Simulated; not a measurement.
## Fermi-contact shifts in Na2LiMnPCO7

How far does Mn shift the 7Li, 31P and 23Na resonances of Na2LiMnPCO7 at 340 K?

Method: DFT, PBEsol+U, plane-wave PAW, default files (PAW set soft_2), collinear spin, scalar-relativistic.

### 1. Set-up

The cell holds 26 atoms: 2 Mn, 2 P, 4 Na, 14 O, 2 C and 2 Li. Cell: a = 5.177 Å, b = 6.804 Å, c = 8.902 Å, α = 92.4°, β = 91.6°, γ = 90.1°.

The cell is a computed entry of the Materials Project; it need not be the form that is stable at ambient conditions. The atoms were relaxed beforehand at this level of theory at fixed cell, with all moments parallel.

### 2. The ferromagnetic state

With all Mn moments parallel, the spin density at each nucleus is that of the fully magnetised paramagnet. A Hubbard U holds the open shell closer to the ion than the plain functional does, which changes how much spin reaches the ligands.

Input file input.yaml:

```yaml
crystal:
  lattice:
    - [5.1772325819, 0.0, 0.0]
    - [-0.0154399184, 6.8043232314, 0.0]
    - [-0.2425410433, -0.3743210278, 8.8906464169]
  atoms:
    - { symbol: Mn, position: [0.2147920118, 0.7384241078, 0.3645159745], spin: 5.0 }
    - { symbol: Mn, position: [0.7745053298, 0.2540014852, 0.6457339237], spin: 5.0 }
    - { symbol: P, position: [0.7075708129, 0.746690514, 0.5851641966] }
    - { symbol: P, position: [0.2761690157, 0.245324841, 0.4175041228] }
    - { symbol: Na, position: [0.2515390054, 0.0016605806, 0.7486934504] }
    - { symbol: Na, position: [0.2563031125, 0.5119451352, 0.7475625414] }
    - { symbol: Na, position: [0.7481073547, 0.9744575723, 0.2376074284] }
    - { symbol: Na, position: [0.2466283688, 0.2767600521, 0.0883158025] }
    - { symbol: O, position: [0.3913646286, 0.7683792106, 0.9152808834] }
    - { symbol: O, position: [0.9595207939, 0.2672780551, 0.8887922726] }
    - { symbol: O, position: [0.5317677145, 0.2637832864, 0.8609057862] }
    - { symbol: O, position: [0.7973429048, 0.9380755005, 0.6721585731] }
    - { symbol: O, position: [0.7961239842, 0.5765180324, 0.6865109748] }
    - { symbol: O, position: [0.40733052, 0.7446139723, 0.5708110577] }
    - { symbol: O, position: [0.1721135423, 0.2482586715, 0.5789688133] }
    - { symbol: O, position: [0.8164105329, 0.7247128877, 0.4240017025] }
    - { symbol: O, position: [0.5779000881, 0.2659385912, 0.429594345] }
    - { symbol: O, position: [0.1618100626, 0.4188896608, 0.328565667] }
    - { symbol: O, position: [0.2007509597, 0.0545224924, 0.3259981102] }
    - { symbol: O, position: [0.4173176725, 0.732231723, 0.1626308608] }
    - { symbol: O, position: [0.0288014523, 0.7711810529, 0.0488506793] }
    - { symbol: O, position: [0.7129944567, 0.2666517663, 0.0937342826] }
    - { symbol: C, position: [0.7355463766, 0.2663705646, 0.9496812543] }
    - { symbol: C, position: [0.2766043607, 0.7579640309, 0.0422967705] }
    - { symbol: Li, position: [0.7639145064, 0.745208512, 0.8885479645] }
    - { symbol: Li, position: [0.7767724314, 0.4401567013, 0.2975775622] }
magnetization:
  spin_polarized: true
kpoints:
  mp_grid: { grid: [4, 3, 3] }
scf:
  lower_state_search: "off"
  occupations: { method: fermi_dirac, width: 0.02 }
hamiltonian:
  xc: pbesol
  hubbard: [{ species: Mn, l: d, u_eff: 3.9 }]
output:
  efg:
    contact_densities: true
    quadrupole_moments_barn: { Mn: 0.33, Na: 0.104, O: -0.02558, Li: -0.0401 }
  forces: false
  write_density: true
  write_potential: true
  elf: true
  volumetric_format: npy
```

Run with:

```bash
> dft run input.yaml --threads 4 --pin off --max-ram 16384MiB --backend cpu --events-out ev --progress --plain --runs-dir out
```

Numbers of over 12 decimals in the logs are rounded to 6 here.

The program printed:

```text
[a pick of lines, long numbers rounded; other set-up, energy and force rows are left out]
Functional definition: PBEsol
Crystal: 26 atoms, lattice volume = 313.196 Å³
Basis set: ecut = 420 eV, 6135 PW (Γ)
Symmetry: 1 space group operations
Magnetic group: BNS 1.1 (UNI 1), of the structure as read, at distance tolerance 6.8e-5 Å
k-points: 19 of 36 (time reversal used)
Functional: x = pbesol(κ = 0.804, μ = 0.123457), c = pbesol(β = 0.046)
SCF iter   1: F=—  HF=-23912.609729 eV  |F-HF|=—  |Δ(HF+E_count)|=         —  Δρ=2.37e-1 (↑8.37e-2 ↓2.37e-1)  dr2=4.04e2  dr2_m=2.25e1  M=4.034 μB ∫|m|=5.057 μB  β_m=0.30  ethr=3.10e-3  ⟨swp⟩=6.7  Hψ=19284  notcnv=0  defer=121
preconditioner: auto → Kerker (q_TF=auto, 2.474 Å⁻¹)  [metal: Δε(μ)=0.003 eV  Ē_g=14.653 eV  σ=0.020 eV  W_gap=0.04  n_scr=78 (ndim 8)  ℏωp=23.2 eV  f_vac=0.001  D(μ)=14.70/eV (n_scr^D=128)]
SCF iter   2: F=—  HF=-23894.036537 eV  |F-HF|=—  |Δ(HF+E_count)|=    1.86e1  Δρ=4.98e-2 (↑4.98e-2 ↓4.71e-2)  dr2=2.44e1  dr2_m=1.36e-1  M=10.000 μB ∫|m|=10.017 μB  β_m=0.30  ethr=3.10e-3  ⟨swp⟩=5.4  Hψ=12232  notcnv=0  defer=816
preconditioner: auto → Resta (q_TF=auto, 2.474 Å⁻¹)  ε∞=3.3  [insulator: Δε(μ)=2.649 eV  Ē_g=15.368 eV  σ=0.020 eV  W_gap=1.00  n_scr=78 (ndim 8)  ℏωp=23.2 eV  f_vac=0.000  D(μ)=0.00/eV (n_scr^D=0)  ε∞_Penn≈3.3]
SCF iter   3: F=—  HF=-23888.531430 eV  |F-HF|=—  |Δ(HF+E_count)|=    5.51e0  Δρ=2.82e-2 (↑2.66e-2 ↓2.82e-2)  dr2=8.32e0  dr2_m=9.49e-2  M=10.000 μB ∫|m|=10.015 μB  β_m=0.30  ethr=3.10e-3  ⟨swp⟩=3.9  Hψ=9175  notcnv=0  defer=810
SCF iter   4: F=—  HF=-23887.140015 eV  |F-HF|=—  |Δ(HF+E_count)|=    1.39e0  Δρ=1.85e-2 (↑1.68e-2 ↓1.85e-2)  dr2=3.51e0  dr2_m=8.22e-2  M=10.000 μB ∫|m|=10.010 μB  β_m=0.52  ethr=3.10e-3  ⟨swp⟩=2.3  Hψ=6917  notcnv=0  defer=811
SCF iter   5: F=—  HF=-23886.576126 eV  |F-HF|=—  |Δ(HF+E_count)|=   5.64e-1  Δρ=6.03e-3 (↑5.36e-3 ↓6.03e-3)  dr2=4.55e-1  dr2_m=7.87e-3  M=10.000 μB ∫|m|=10.013 μB  β_m=0.61  ethr=2.01e-3  ⟨swp⟩=3.8  Hψ=7935  notcnv=0  defer=810
SCF iter   6: F=—  HF=-23886.543780 eV  |F-HF|=—  |Δ(HF+E_count)|=   3.23e-2  Δρ=1.80e-3 (↑1.80e-3 ↓1.61e-3)  dr2=4.44e-2  dr2_m=3.01e-4  M=10.000 μB ∫|m|=10.017 μB  β_m=0.71  ethr=2.62e-4  ⟨swp⟩=3.4  Hψ=6825  notcnv=0  defer=812
SCF iter   7: F=—  HF=-23886.551424 eV  |F-HF|=—  |Δ(HF+E_count)|=   7.64e-3  Δρ=1.03e-3 (↑1.03e-3 ↓9.38e-4)  dr2=1.02e-2  dr2_m=5.79e-5  M=10.000 μB ∫|m|=10.017 μB  β_m=0.68  ethr=2.55e-5  ⟨swp⟩=4.0  Hψ=7349  notcnv=0  defer=812
SCF iter   8: F=—  HF=-23886.553279 eV  |F-HF|=—  |Δ(HF+E_count)|=   1.85e-3  Δρ=3.54e-4 (↑3.52e-4 ↓3.54e-4)  dr2=1.66e-3  dr2_m=1.48e-5  M=10.000 μB ∫|m|=10.017 μB  β_m=0.79  ethr=5.85e-6  ⟨swp⟩=2.8  Hψ=7533  notcnv=0  defer=813
SCF iter   9: F=—  HF=-23886.554669 eV  |F-HF|=—  |Δ(HF+E_count)|=   1.39e-3  Δρ=2.00e-4 (↑2.00e-4 ↓1.95e-4)  dr2=4.21e-4  dr2_m=3.18e-6  M=10.000 μB ∫|m|=10.016 μB  β_m=0.75  ethr=9.51e-7  ⟨swp⟩=3.0  Hψ=7307  notcnv=0  defer=812
SCF iter  10: F=—  HF=-23886.554768 eV  |F-HF|=—  |Δ(HF+E_count)|=   9.87e-5  Δρ=5.65e-5 (↑5.65e-5 ↓4.82e-5)  dr2=3.66e-5  dr2_m=4.09e-7  M=10.000 μB ∫|m|=10.016 μB  β_m=0.72  ethr=2.42e-7  ⟨swp⟩=2.3  Hψ=7130  notcnv=0  defer=813
SCF iter  11: F=—  HF=-23886.554737 eV  |F-HF|=—  |Δ(HF+E_count)|=   3.03e-5  Δρ=2.29e-5 (↑2.29e-5 ↓1.70e-5)  dr2=5.76e-6  dr2_m=1.08e-7  M=10.000 μB ∫|m|=10.016 μB  β_m=0.86  ethr=2.10e-8  ⟨swp⟩=2.7  Hψ=7504  notcnv=0  defer=813
SCF iter  12: F=—  HF=-23886.554743 eV  |F-HF|=—  |Δ(HF+E_count)|=   5.51e-6  Δρ=1.20e-5 (↑1.20e-5 ↓1.19e-5)  dr2=1.71e-6  dr2_m=4.39e-9  M=10.000 μB ∫|m|=10.016 μB  β_m=0.81  ethr=3.31e-9  ⟨swp⟩=2.4  Hψ=6507  notcnv=0  defer=813
SCF iter  13: F=—  HF=-23886.554743 eV  |F-HF|=—  |Δ(HF+E_count)|=   3.44e-7  Δρ=7.98e-6 (↑7.98e-6 ↓6.38e-6)  dr2=4.50e-7  dr2_m=1.13e-8  M=10.000 μB ∫|m|=10.016 μB  β_m=0.67  ethr=9.83e-10  ⟨swp⟩=2.8  Hψ=6522  notcnv=0  defer=813
SCF iter  14: F=-23886.554743 eV  HF=-23886.554743 eV  |F-HF|=9.28e-9  |Δ(HF+E_count)|=   6.96e-8  Δρ=1.55e-6 (↑1.49e-6 ↓1.55e-6)  dr2=2.78e-8  dr2_m=3.48e-10  M=10.000 μB ∫|m|=10.016 μB  ethr=5.75e-11  ⟨swp⟩=15.8  Hψ=26286  notcnv=0
SCF 1 converged in 14 iterations: F = -23886.554743 eV  dr2 = 2.78e-8
SCF converged after 14 iterations
Magnetization: 10.0000 μB (92.0000 up, 82.0000 down)
Absolute magnetization: 10.0169 μB (∫|ρ↑−ρ↓|, with the PAW one-centre terms)
Per-site moments (μB) at R_I (Å): [(4.112531, 0.851526), (4.227299, 0.889639), (0.00619634, 0.639644), (0.00582168, 0.638121), (0.000284831, 0.957420), (0.000323879, 0.958229), (0.000377653, 0.995913), (0.000676249, 0.941938), (0.00215806, 0.534596), (0.013570, 0.533534), (0.011457, 0.536438), (0.016732, 0.639644), (0.016572, 0.643348), (0.020993, 0.641919), (0.019715, 0.638559), (0.017262, 0.642295), (0.015916, 0.646993), (0.018591, 0.642792), (0.018379, 0.638121), (0.010655, 0.535081), (0.00448164, 0.531721), (0.00224631, 0.532424), (0.00123011, 0.532424), (0.00240763, 0.531721), (0.000471265, 0.806149), (0.000320413, 0.827453)]
Free energy (F): -23886.554743 eV
Fermi energy:    6.329434 eV
--- PAW observables at the nuclei: V_zz in 10²¹ V/m², potentials from the cell's mean, atoms counted from 1 ---
  atom   1  Mn V_zz =    +3.138976   η = 0.9094   by run symmetry: allowed   C_q = +25.0470 MHz
[...]
atom   8  Na V_zz =    +1.858816   η = 0.4432   by run symmetry: allowed   C_q = +4.6744 MHz
            electrostatic potential = -977.214956 V   contact ρ = 5875.999445 e/Å³   contact ρ_s (e/Å³): all electrons +0.022209, valence +0.021861
  atom   9  O  V_zz =   +11.741377   η = 0.9106   by run symmetry: allowed   C_q = -7.2623 MHz
            electrostatic potential = -619.159651 V   contact ρ = 2142.277329 e/Å³   contact ρ_s (e/Å³): all electrons +0.018106, valence +0.023310
  atom  10  O  V_zz =   +11.015385   η = 0.8045   by run symmetry: allowed   C_q = -6.8133 MHz
            electrostatic potential = -619.033054 V   contact ρ = 2142.970453 e/Å³   contact ρ_s (e/Å³): all electrons +0.250922, valence +0.278535
  atom  11  O  V_zz =   +11.104986   η = 0.6861   by run symmetry: allowed   C_q = -6.8687 MHz
            electrostatic potential = -618.963049 V   contact ρ = 2142.947236 e/Å³   contact ρ_s (e/Å³): all electrons +0.241846, valence +0.264057
  atom  12  O  V_zz =    +8.505432   η = 0.2044   by run symmetry: allowed   C_q = -5.2608 MHz
            electrostatic potential = -619.236358 V   contact ρ = 2142.644781 e/Å³   contact ρ_s (e/Å³): all electrons +0.413656, valence +0.435940
  atom  13  O  V_zz =    +8.280015   η = 0.2444   by run symmetry: allowed   C_q = -5.1214 MHz
            electrostatic potential = -619.176755 V   contact ρ = 2142.637705 e/Å³   contact ρ_s (e/Å³): all electrons +0.398321, valence +0.420939
  atom  14  O  V_zz =    +8.433681   η = 0.2538   by run symmetry: allowed   C_q = -5.2164 MHz
            electrostatic potential = -619.199738 V   contact ρ = 2142.422764 e/Å³   contact ρ_s (e/Å³): all electrons +0.298669, valence +0.335384
  atom  15  O  V_zz =    +8.468141   η = 0.2792   by run symmetry: allowed   C_q = -5.2377 MHz
            electrostatic potential = -619.216652 V   contact ρ = 2142.399028 e/Å³   contact ρ_s (e/Å³): all electrons +0.399174, valence +0.428689
  atom  16  O  V_zz =    +8.793127   η = 0.1854   by run symmetry: allowed   C_q = -5.4387 MHz
            electrostatic potential = -619.016660 V   contact ρ = 2142.437796 e/Å³   contact ρ_s (e/Å³): all electrons +0.333950, valence +0.360728
  atom  17  O  V_zz =    +8.555598   η = 0.3361   by run symmetry: allowed   C_q = -5.2918 MHz
            electrostatic potential = -619.055569 V   contact ρ = 2142.420928 e/Å³   contact ρ_s (e/Å³): all electrons +0.310966, valence +0.335823
  atom  18  O  V_zz =    +8.738793   η = 0.1440   by run symmetry: allowed   C_q = -5.4051 MHz
            electrostatic potential = -619.228635 V   contact ρ = 2142.361396 e/Å³   contact ρ_s (e/Å³): all electrons +0.432505, valence +0.458155
  atom  19  O  V_zz =    +8.550882   η = 0.1447   by run symmetry: allowed   C_q = -5.2889 MHz
            electrostatic potential = -619.356191 V   contact ρ = 2142.758144 e/Å³   contact ρ_s (e/Å³): all electrons +0.445391, valence +0.470117
  atom  20  O  V_zz =   +11.563268   η = 0.7164   by run symmetry: allowed   C_q = -7.1521 MHz
            electrostatic potential = -619.066889 V   contact ρ = 2142.773148 e/Å³   contact ρ_s (e/Å³): all electrons +0.282244, valence +0.301193
  atom  21  O  V_zz =   +11.398932   η = 0.9535   by run symmetry: allowed   C_q = -7.0505 MHz
            electrostatic potential = -619.150722 V   contact ρ = 2142.694533 e/Å³   contact ρ_s (e/Å³): all electrons +0.056288, valence +0.066261
  atom  22  O  V_zz =   +11.767980   η = 0.9249   by run symmetry: allowed   C_q = -7.2788 MHz
            electrostatic potential = -618.995693 V   contact ρ = 2142.387375 e/Å³   contact ρ_s (e/Å³): all electrons +0.010241, valence +0.016004
  atom  23  C  V_zz =    +2.539767   η = 0.0451   by run symmetry: allowed
            electrostatic potential = -408.073768 V   contact ρ = 860.069222 e/Å³   contact ρ_s (e/Å³): all electrons +0.016438, valence +0.018786
  atom  24  C  V_zz =    +2.502920   η = 0.0634   by run symmetry: allowed
            electrostatic potential = -408.202002 V   contact ρ = 860.042639 e/Å³   contact ρ_s (e/Å³): all electrons +0.036749, valence +0.040980
  atom  25  Li V_zz =    +0.239427   η = 0.8207   by run symmetry: allowed   C_q = -0.2322 MHz
            electrostatic potential = -167.070336 V   contact ρ = 92.962857 e/Å³   contact ρ_s (e/Å³): all electrons +0.003144, valence +0.003110
  atom  26  Li V_zz =    +0.117962   η = 0.3708   by run symmetry: allowed   C_q = -0.1144 MHz
            electrostatic potential = -166.832092 V   contact ρ = 92.884233 e/Å³   contact ρ_s (e/Å³): all electrons +0.001063, valence +0.001034
--- Band table (eV; the first three rows and the last of 38) ---
  k-point 0 ↑: bands = ["-75.4048", "-75.2995", "-45.2580", "-45.2275", "-44.9881", "-44.9332", "-44.3238", "-44.2730", "-44.2618", "-44.2558", "-44.1553", "-44.1377", "-38.9663", "-38.8005", "-17.6483", "-17.4736", "-17.3987", "-17.3590", "-17.3404", "-17.3265", "-17.2904", "-17.2583", "-17.1169", "-17.0881", "-17.0655", "-17.0551", "-17.0263", "-17.0050", "-16.2919", "-16.1586", "-14.4291", "-14.2411", "-14.2354",  [...]
  k-point 1 ↑: bands = ["-75.4048", "-75.2995", "-45.2580", "-45.2275", "-44.9881", "-44.9332", "-44.3238", "-44.2730", "-44.2618", "-44.2558", "-44.1553", "-44.1377", "-38.9663", "-38.8005", "-17.6494", "-17.4728", "-17.3988", "-17.3590", "-17.3404", "-17.3265", "-17.2970", "-17.2548", "-17.1160", "-17.0860", "-17.0647", "-17.0545", "-17.0240", "-17.0042", "-16.2986", "-16.1593", "-14.4241", "-14.2386", "-14.2299",  [...]
  k-point 2 ↑: bands = ["-75.4048", "-75.2995", "-45.2580", "-45.2275", "-44.9880", "-44.9333", "-44.3238", "-44.2730", "-44.2618", "-44.2558", "-44.1553", "-44.1377", "-38.9663", "-38.8005", "-17.6473", "-17.4761", "-17.3944", "-17.3590", "-17.3409", "-17.3268", "-17.2910", "-17.2525", "-17.1176", "-17.0920", "-17.0828", "-17.0529", "-17.0213", "-16.9951", "-16.2643", "-16.1711", "-14.4283", "-14.2395", "-14.2348",  [...]
  k-point 18 ↓: bands = ["-70.3913", "-70.3121", "-45.2573", "-45.2270", "-44.9875", "-44.9328", "-39.4096", "-39.3731", "-39.3436", "-39.3238", "-39.2498", "-39.2267", "-38.9657", "-38.7996", "-17.7083", "-17.4645", "-17.3890", "-17.3714", "-17.3326", "-17.3221", "-17.2775", "-17.1720", "-17.1214", "-17.0855", "-17.0815", "-17.0445", "-17.0183", "-16.9893", "-16.1590", "-16.1047", "-14.3945", "-14.2626", "-14.2101", [...]
Occupation matrices written to <dir>
```

Run time: 70 s. Hardware: 4 threads of Arm Neoverse V2, shared host; peak memory 1.9 GiB.

The cell holds 10.00 μB on 2 Mn, so S = 2.50. The contact field is B = (2μ₀/3) μB ρ_s, 7.769 T for 1 e/Å³, and A_iso = γB/(2πS) sums over all ions. The valence part leaves out the polarisation of the shells that the files keep in the core (H has none; for Li and Na most or all inner electrons count as valence):

| site | atom | atoms in cell | links to Mn | field (T) | valence part (T) | A_iso (MHz) |
| --- | --- | --- | --- | --- | --- | --- |
| Li(1) | 25 | 1 | 2 Mn through links of 130 to 131° (2) | 0.0244 | 0.0242 | 0.162 |
| Li(2) | 26 | 1 | 2 Mn through links of 90 to 93° (2) and 109° (1) | 0.00826 | 0.00804 | 0.0547 |
| P(1) | 3 | 1 | 4 Mn through links of 122 to 130° (3) and 138° (1) | 2.95 | 2.89 | 20.4 |
| P(2) | 4 | 1 | 4 Mn through links of 120 to 128° (2) and 130 to 136° (2) | 2.73 | 2.68 | 18.8 |
| Na(1) | 5 | 1 | 3 Mn through links of 78 to 85° (3), 89° (2) and 114° (1) | 0.00700 | 0.00863 | 0.0316 |
| Na(2) | 6 | 1 | 3 Mn through links of 78 to 84° (3), 89° (2) and 116° (1) | 0.0122 | 0.0139 | 0.0548 |
| Na(3) | 7 | 1 | 3 Mn through links of 81 to 85° (3), 98° (1) and 111° (1) | -0.0274 | -0.0248 | -0.124 |
| Na(4) | 8 | 1 | 4 Mn through links of 118° (1), 135° (1), 164° (1) and 177° (1) | 0.173 | 0.170 | 0.778 |
| C(1) | 23 | 1 | 1 Mn through links of 92° (2) | 0.128 | 0.146 | 0.547 |
| C(2) | 24 | 1 | 1 Mn through links of 115° (1) | 0.286 | 0.318 | 1.22 |
| O(1) | 9 | 1 | no Mn within 3.2 Å | 0.141 | 0.181 | -0.325 |
| O(2) | 10 | 1 | bonded to 1 Mn at 2.34 Å | 1.95 | 2.16 | -4.50 |
| O(3) | 11 | 1 | bonded to 1 Mn at 2.32 Å | 1.88 | 2.05 | -4.34 |
| O(4) | 12 | 1 | bonded to 1 Mn at 2.18 Å | 3.21 | 3.39 | -7.42 |
| O(5) | 13 | 1 | bonded to 1 Mn at 2.21 Å | 3.09 | 3.27 | -7.15 |
| O(6) | 14 | 1 | bonded to 1 Mn at 2.06 Å | 2.32 | 2.61 | -5.36 |
| O(7) | 15 | 1 | bonded to 1 Mn at 2.16 Å | 3.10 | 3.33 | -7.16 |
| O(8) | 16 | 1 | bonded to 1 Mn at 2.15 Å | 2.59 | 2.80 | -5.99 |
| O(9) | 17 | 1 | bonded to 1 Mn at 2.16 Å | 2.42 | 2.61 | -5.58 |
| O(10) | 18 | 1 | bonded to 1 Mn at 2.20 Å | 3.36 | 3.56 | -7.76 |
| O(11) | 19 | 1 | bonded to 1 Mn at 2.19 Å | 3.46 | 3.65 | -7.99 |
| O(12) | 20 | 1 | bonded to 1 Mn at 2.10 Å | 2.19 | 2.34 | -5.06 |
| O(13) | 21 | 1 | nearest Mn at 2.96 Å | 0.437 | 0.515 | -1.01 |
| O(14) | 22 | 1 | no Mn within 3.2 Å | 0.0796 | 0.124 | -0.184 |

Spin density in the bc plane at fractional x = 0.736, with atoms of Mn and P and Na and O and C and Li within 0.2 Å of it.

Values in e/Å³, 13 rows by 16 columns, each cell a mean:
```
0.0 0.0 0.0 0.0 0.0 0.0 0.0 0.0 0.0 0.0 0.0 0.0 0.0 0.0 0.0 0.0
0.0 0.0 0.0 0.0 0.0 0.0 0.0 0.0 0.0 0.0 0.0 0.0 0.0 0.0 0.0 0.0
0.0 0.0 0.0 0.0 0.0 0.0 0.0 0.0 0.0 0.0 0.0 0.0 0.0 0.0 0.0 0.0
0.0 0.0 0.2 0.7 1.1 0.4 0.1 0.0 0.0 0.0 0.0 0.0 0.0 0.0 0.0 0.0
0.0 0.1 0.5 3.1 5.1 1.6 0.2 0.0 0.0 0.0 0.0 0.0 0.0 0.0 0.0 0.0
0.0 0.0 0.2 0.6 0.9 0.3 0.1 0.0 0.0 0.0 0.0 0.0 0.0 0.0 0.0 0.0
0.0 0.0 0.0 0.0 0.0 0.0 0.0 0.0 0.0 0.0 0.0 0.0 0.0 0.0 0.0 0.0
0.0 0.0 0.0 0.0 0.0 0.0 0.0 0.0 0.0 0.0 0.0 0.0 0.0 0.0 0.0 0.0
0.0 0.0 0.0 0.0 0.0 0.0 0.0 0.0 0.0 0.0 0.0 0.0 0.0 0.0 0.0 0.0
0.0 0.0 0.0 0.0 0.0 0.0 0.0 0.0 0.0 0.0 0.0 0.0 0.0 0.0 0.0 0.0
0.0 0.0 0.0 0.0 0.0 0.0 0.0 0.0 0.0 0.0 0.0 0.0 0.0 0.0 0.0 0.0
0.0 0.0 0.0 0.0 0.0 0.0 0.0 0.0 0.0 0.0 0.0 0.0 0.0 0.0 0.0 0.0
0.0 0.0 0.0 0.0 0.0 0.0 0.0 0.0 0.0 0.0 0.0 0.0 0.0 0.0 0.0 0.0
```
Columns run along b (6.8 Å), rows up along c (8.9 Å). Atoms in or near the plane, at fractional coordinates: Mn at (0.25, 0.65), P at (0.75, 0.59), Na at (0.97, 0.24), O at (0.27, 0.09), C at (0.27, 0.95), Li at (0.75, 0.89).

(Continued in part 2 of 2.)

[Logs are printed without paths, hosts, clocks, repeated set-up lines and the standing remarks that a program may print on its own settings, such as how far it seeks lower states.]

[Hosts, paths, dates, database ids (printed as entryN), source tags and the programs' standing remarks are cut or masked in the printed files.]
